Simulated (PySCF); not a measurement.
PySCF input for Be(OMe)(SeH) (CH4BeOSe), SMILES C[O][Be][SeH], TDDFT-M06-2X/def2-SVPD. Geometry: B3LYP-D3(BJ)/def2-SVP. Other conformers were not sampled.

```python
import numpy as np
from pyscf import gto, scf, dft, tdscf

mol = gto.M(
    atom='''
    Be   -0.44760226   -0.22826332   -0.34859118
    O    -1.46777049   -0.73115391   -1.14543262
    C    -2.50316825   -1.19662885   -1.93461220
    H    -3.27433920   -0.41852223   -2.07914038
    H    -2.13474902   -1.49974782   -2.93103812
    H    -2.98843872   -2.07460175   -1.47176523
    Se    1.07324856    0.52765318    0.78324545
    H     0.45865833   -0.00527851    2.01709719
    ''',
    basis='def2-SVPD',
    charge=0,
    spin=0,
    max_memory=1600,
    verbose=4,
)
mf = dft.RKS(mol, xc='m06-2x').density_fit(auxbasis='def2-universal-jkfit')
mf.grids.level = 4
mf.conv_tol = 1e-9
mf.max_cycle = 100
mf.kernel()
mf.grids = dft.Grids(mol).set(level=2).build(with_non0tab=True)  # coarser grid for the response kernel
td = tdscf.TDDFT(mf)
td.singlet = True
td.nstates = 10
td.conv_tol = 1e-4
td.kernel(x0=td.get_init_guess(mf, 15))
td.analyze()
tt = tdscf.TDA(mf)
tt.singlet = False
tt.nstates = 4
tt.conv_tol = 1e-4
tt.kernel(x0=tt.get_init_guess(mf, 9))
tt.analyze(verbose=3)
```

Output:

```
PySCF version 2.14.0

[INPUT] verbose = 4
[INPUT] num. atoms = 8
[INPUT] num. electrons = 56
[INPUT] charge = 0
[INPUT] spin (= nelec alpha-beta = 2S) = 0
[INPUT] symmetry False subgroup None
[INPUT] Mole.unit = angstrom
[INPUT] Symbol           X                Y                Z      unit          X                Y                Z       unit  Magmom
[INPUT]  1 Be    -0.447602260000  -0.228263320000  -0.348591180000 AA   -0.845845684136  -0.431355159084  -0.658741859639 Bohr   0.0
[INPUT]  2 O     -1.467770490000  -0.731153910000  -1.145432620000 AA   -2.773684239819  -1.381680644805  -2.164553945943 Bohr   0.0
[INPUT]  3 C     -2.503168250000  -1.196628850000  -1.934612200000 AA   -4.730302436207  -2.261300799253  -3.655887215242 Bohr   0.0
[INPUT]  4 H     -3.274339200000  -0.418522230000  -2.079140380000 AA   -6.187604326927  -0.790892391742  -3.929005892724 Bohr   0.0
[INPUT]  5 H     -2.134749020000  -1.499747820000  -2.931038120000 AA   -4.034090992484  -2.834112635714  -5.538859307460 Bohr   0.0
[INPUT]  6 H     -2.988438720000  -2.074601750000  -1.471765230000 AA   -5.647330720846  -3.920429125043  -2.781233204358 Bohr   0.0
[INPUT]  7 Se     1.073248560000   0.527653180000   0.783245450000 AA    2.028145841984   0.997119998956   1.480119388812 Bohr   0.0
[INPUT]  8 H      0.458658330000  -0.005278510000   2.017097190000 AA    0.866738628450  -0.009974938246   3.811761255730 Bohr   0.0

nuclear repulsion = 177.618735026128
number of shells = 54
number of NR pGTOs = 208
number of NR cGTOs = 128
basis = def2-SVPD
ecp = {}


******** <class 'pyscf.df.df_jk.DFRKS'> ********
method = DFRKS
initial guess = minao
damping factor = 0
level_shift factor = 0
DIIS = <class 'pyscf.scf.diis.CDIIS'>
diis_start_cycle = 1
diis_space = 8
diis_damp = 0
SCF conv_tol = 1e-09
SCF conv_tol_grad = None
SCF max_cycles = 100
direct_scf = False
XC library pyscf.dft.libxc version 7.1.2
    S. Lehtola, C. Steigemann, M. J. T. Oliveira, and M. A. L. Marques,  SoftwareX 7, 1–5 (2018)
XC functionals = m06-2x
    Y. Zhao and D. G. Truhlar,  Theor. Chem. Acc. 120, 215 (2008)
    Y. Zhao and D. G. Truhlar,  Theor. Chem. Acc. 120, 215 (2008)
radial grids:
    Treutler-Ahlrichs [JCP 102, 346 (1995); DOI:10.1063/1.469408] (M4) radial grids

becke partition: Becke, JCP 88, 2547 (1988); DOI:10.1063/1.454033
pruning grids: <function nwchem_prune>
grids dens level: 4
symmetrized grids: False
atomic radii adjust function: <function treutler_atomic_radii_adjust>
small_rho_cutoff = 0
Set gradient conv threshold to 3.16228e-05
Initial guess from minao.
tot grids = 177768
******** <class 'pyscf.df.df.DF'> ********
auxbasis = def2-universal-jkfit
init E= -2531.10350819471
  HOMO = -0.308529381079973  LUMO = -0.0526759118691911  gap/eV = 6.96213
cycle= 1 E= -2531.62964119397  delta_E= -0.526  |g|= 0.614  |ddm|= 3.77
  HOMO = -0.247441546886408  LUMO = 0.00347397221013201  gap/eV = 6.82776
cycle= 2 E= -2531.58029493261  delta_E= 0.0493  |g|= 0.838  |ddm|= 1.18
  HOMO = -0.289458602437945  LUMO = 0.00214309120549627  gap/eV = 7.93489
cycle= 3 E= -2531.71133343049  delta_E= -0.131  |g|= 0.0523  |ddm|= 0.547
  HOMO = -0.296895095812481  LUMO = 0.00132908339431204  gap/eV = 8.11509
cycle= 4 E= -2531.71199647589  delta_E= -0.000663  |g|= 0.0243  |ddm|= 0.0943
  HOMO = -0.294125708546191  LUMO = 0.00142904223583873  gap/eV = 8.04245
cycle= 5 E= -2531.7121588709  delta_E= -0.000162  |g|= 0.00426  |ddm|= 0.0378
  HOMO = -0.293891931503996  LUMO = 0.00144189232768888  gap/eV = 8.03644
cycle= 6 E= -2531.71216294452  delta_E= -4.07e-06  |g|= 0.000836  |ddm|= 0.00873
  HOMO = -0.293852601045879  LUMO = 0.00144736207541163  gap/eV = 8.03552
cycle= 7 E= -2531.71216331336  delta_E= -3.69e-07  |g|= 0.00028  |ddm|= 0.00329
  HOMO = -0.293883708090945  LUMO = 0.00144255913153524  gap/eV = 8.03624
cycle= 8 E= -2531.71216334699  delta_E= -3.36e-08  |g|= 5.72e-05  |ddm|= 0.000974
  HOMO = -0.293875407440406  LUMO = 0.00144313447085942  gap/eV = 8.03603
cycle= 9 E= -2531.71216334904  delta_E= -2.04e-09  |g|= 1.99e-05  |ddm|= 0.000178
  HOMO = -0.29387741342301  LUMO = 0.00144406360166549  gap/eV = 8.03611
cycle= 10 E= -2531.71216334923  delta_E= -1.91e-10  |g|= 6.39e-06  |ddm|= 5.33e-05
  HOMO = -0.293877244438975  LUMO = 0.00144383349571608  gap/eV = 8.03610
Extra cycle  E= -2531.71216334923  delta_E= -4.09e-12  |g|= 5.11e-06  |ddm|= 1.58e-05
converged SCF energy = -2531.71216334923
tot grids = 68008


******** <class 'pyscf.tdscf.rks.TDDFT'> for <class 'pyscf.df.df_jk.DFRKS'> ********
nstates = 10 singlet
deg_eia_thresh = 1.000e-03
wfnsym = None
conv_tol = 0.0001
eigh lindep = 1e-12
eigh level_shift = 0
eigh max_cycle = 100


Excitation energies (eV)
[5.18628113 5.6435921  6.29679559 6.6133821  6.77639508 7.03750358
 7.10347796 7.48232682 7.53773532 7.62693639]

** Singlet excitation energies and oscillator strengths **
Excited State   1:      5.18628 eV    239.06 nm  f=0.0185
      28 -> 29        0.50608
      28 -> 30       -0.34191
      28 -> 31       -0.13466
      28 -> 33        0.29633
Excited State   2:      5.64359 eV    219.69 nm  f=0.0463
      28 -> 29        0.42651
      28 -> 30        0.44784
      28 -> 31       -0.12892
      28 -> 33       -0.23612
      28 -> 34        0.11451
      28 -> 37       -0.10500
      28 -> 40        0.10745
Excited State   3:      6.29680 eV    196.90 nm  f=0.0046
      28 -> 29       -0.16703
      28 -> 30        0.26639
      28 -> 31       -0.27861
      28 -> 33        0.39006
      28 -> 35       -0.25725
      28 -> 37       -0.18627
      28 -> 39        0.21531
Excited State   4:      6.61338 eV    187.47 nm  f=0.0830
      27 -> 30        0.12482
      27 -> 33       -0.10445
      28 -> 32       -0.61085
      28 -> 36        0.22530
      28 -> 38        0.16552
Excited State   5:      6.77640 eV    182.96 nm  f=0.0108
      28 -> 29       -0.10541
      28 -> 30       -0.14481
      28 -> 31       -0.56901
      28 -> 33       -0.26697
      28 -> 34       -0.22812
Excited State   6:      7.03750 eV    176.18 nm  f=0.0370
      26 -> 29        0.10484
      27 -> 29       -0.55147
      27 -> 30        0.27159
      27 -> 31        0.15682
      27 -> 33       -0.22312
Excited State   7:      7.10348 eV    174.54 nm  f=0.0016
      28 -> 30        0.22954
      28 -> 33        0.27759
      28 -> 34       -0.46197
      28 -> 35        0.36130
      28 -> 37        0.10403
Excited State   8:      7.48233 eV    165.70 nm  f=0.0015
      26 -> 29       -0.29566
      26 -> 31       -0.11067
      27 -> 29       -0.26198
      27 -> 30       -0.15555
      27 -> 33        0.11871
      28 -> 32       -0.26956
      28 -> 36       -0.43426
Excited State   9:      7.53774 eV    164.48 nm  f=0.0389
      26 -> 29        0.47833
      26 -> 31        0.14324
      27 -> 30        0.12782
      28 -> 32       -0.13140
      28 -> 36       -0.40651
Excited State  10:      7.62694 eV    162.56 nm  f=0.0033
      25 -> 29        0.45474
      25 -> 30       -0.38592
      25 -> 31        0.19156
      25 -> 37        0.14606

** Transition electric dipole moments (AU) **
state          X           Y           Z        Dip. S.      Osc.
  1         0.1968     -0.3234     -0.0478      0.1456      0.0185
  2         0.2923     -0.4960     -0.0595      0.3350      0.0463
  3        -0.0964      0.1405      0.0238      0.0296      0.0046
  4         0.5008      0.2209      0.4610      0.5122      0.0830
  5         0.1457     -0.2082     -0.0148      0.0648      0.0108
  6         0.3805      0.2058      0.1648      0.2143      0.0370
  7        -0.0517      0.0803      0.0080      0.0092      0.0016
  8         0.0616      0.0431     -0.0503      0.0082      0.0015
  9        -0.3561     -0.1743     -0.2315      0.2108      0.0389
 10         0.1074     -0.0391      0.0670      0.0176      0.0033

** Transition velocity dipole moments (imaginary part, AU) **
state          X           Y           Z        Dip. S.      Osc.
  1         0.0407     -0.0671     -0.0098      0.0063      0.0219
  2         0.0629     -0.1067     -0.0129      0.0155      0.0498
  3        -0.0220      0.0319      0.0054      0.0015      0.0044
  4         0.1269      0.0558      0.1178      0.0331      0.0907
  5         0.0383     -0.0549     -0.0040      0.0045      0.0120
  6         0.1052      0.0569      0.0466      0.0165      0.0424
  7        -0.0145      0.0226      0.0023      0.0007      0.0019
  8         0.0188      0.0130     -0.0161      0.0008      0.0019
  9        -0.1029     -0.0513     -0.0630      0.0172      0.0413
 10         0.0303     -0.0101      0.0194      0.0014      0.0033

** Transition magnetic dipole moments (imaginary part, AU) **
state          X           Y           Z
  1        -0.4157     -0.2412      0.0215
  2        -0.0103     -0.0669      0.3307
  3        -0.0860     -0.0622     -0.1028
  4         0.0141      0.0351     -0.0454
  5        -0.0554     -0.0581      0.2185
  6         0.1473     -0.2416     -0.0363
  7         0.1105      0.0818     -0.0908
  8        -0.0251      0.0702      0.0059
  9         0.0955     -0.2001     -0.0256
 10        -0.1241     -0.2143      0.2304


******** <class 'pyscf.tdscf.rks.TDA'> for <class 'pyscf.df.df_jk.DFRKS'> ********
nstates = 4 triplet
deg_eia_thresh = 1.000e-03
wfnsym = None
conv_tol = 0.0001
eigh lindep = 1e-12
eigh level_shift = 0
eigh max_cycle = 100


Excitation energies (eV)
[4.90444384 5.51932238 6.10049157 6.16226233]

** Triplet excitation energies and oscillator strengths **
Excited State   1:      4.90444 eV    252.80 nm  f=0.0000
Excited State   2:      5.51932 eV    224.64 nm  f=0.0000
Excited State   3:      6.10049 eV    203.24 nm  f=0.0000
Excited State   4:      6.16226 eV    201.20 nm  f=0.0000
```

The run converged.

Cost: very roughly 9 core-minutes.
